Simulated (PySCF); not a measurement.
Gas-phase reaction: AlCl + 2 F = AlClF₂

Computed with PySCF and rigid-rotor harmonic-oscillator thermochemistry at 1 bar. Table values come from the NASA 1993 polynomials. After a fit of one offset per element over all species, the range-separated, M06-2X, PBE0/def2-QZVP and CCSD(T)/def2-TZVPP enthalpies, where run, lie to one side of the table for AlCl (-22 kJ/mol): a fault of the table's entry, another state or a shared error of the levels is possible; this was not checked at source. † marks an energy on the PBE0/def2-TZVP geometry and frequencies; other levels use their own. 6-31G* has spherical d functions here. Open shells (unrestricted): F (multiplicity 2); the rest are closed-shell singlets. Spin-orbit splitting is ignored; it lowers the true energy and changes the entropy of F. B3LYP is the form with VWN-RPA correlation. The table's entry may be an old estimate for AlCl, AlClF₂ (not checked at source).

```csv
level,"ΔH°(298 K), kJ"
table,-1106.5
B3LYP/6-31G*,-1059.4
B3LYP/def2-TZVP†,…
PBE0/def2-QZVP†,…
PBE0/def2-SVP†,-1053.7
LDA/def2-TZVP†,…
ωB97X-V/def2-TZVP†,-1094.3
```

**Question.** Complete the blanks.

**Answer.** 
- B3LYP/def2-TZVP†, ΔH°(298 K), kJ: -1069.0
- PBE0/def2-QZVP†, ΔH°(298 K), kJ: -1074.9
- LDA/def2-TZVP†, ΔH°(298 K), kJ: -1246.8
